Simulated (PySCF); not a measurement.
Gas-phase reaction: 2 SiS + H₂ ⇌ 2 SH + 2 Si

Method: PySCF energies plus ideal-gas RRHO corrections (1 bar). The comparison is the NASA 1993 polynomial table, which mixes measured and estimated data. † marks an energy on the PBE0/def2-TZVP geometry and frequencies. Open shells (unrestricted): SH (multiplicity 2), Si (multiplicity 3); the rest are closed-shell singlets. Spin-orbit splitting is ignored; it lowers the true energy and changes the entropy of SH, Si. The table's entry may be an old estimate for SiS, SH (not checked at source).

LDA/def2-TZVP† gives ΔH°(298 K) = 1063.7 kJ.

Problem. What does PBE/def2-TZVP† give, and where does the table lie?

Solution. PBE/def2-TZVP†: 955.1 kJ. Table: 966.7 kJ.
